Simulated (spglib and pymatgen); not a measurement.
Film: CeSiO4, I4₁/amd, origin choice 1 (No. 141), a = b = 7.0542 Å, c = 6.2781 Å, α = β = γ = 90.00°.

Substrate: AlN, P6₃mc (No. 186), a = b = 3.1286 Å, c = 5.0170 Å, α = β = 90.00°, γ = 120.00°; face (001).

Q: How well do low-index faces of CeSiO4 match AlN (001)? Give a small common cell within about 3 % in length and 1 % in angle.

A: One answer among several that fit: lattice matching after Zur and McGill, cells up to 250 Å², about 3 % in length and 1 % in angle, strain as put on the film; geometry alone, chemistry at the interface ignored.

| film face | film meshes | substrate meshes | area (Å²) | side 1 (Å) | side 2 (Å) | angle (°) | strain 1 (%) | strain 2 (%) |
|---|---|---|---|---|---|---|---|---|
| (001) | none | – | – | – | – | – | – | – |
| (100) | 3 | 16 | 135.6 | 6.26 | 21.68 | 90.0 | -0.3 | +2.4 |
| (110) | none | – | – | – | – | – | – | – |
| (101) | 6 | 24 | 203.4 | 9.39 | 21.68 | 90.0 | -0.6 | +2.4 |

AlN: Coordinates from mp-661 of the Materials Project (computed, not measured).

The structure is the DFT-relaxed one (GGA, GGA+U or r2SCAN) of Materials Project entry mp-10523. Analysis: spglib and pymatgen, 0.01 Å.
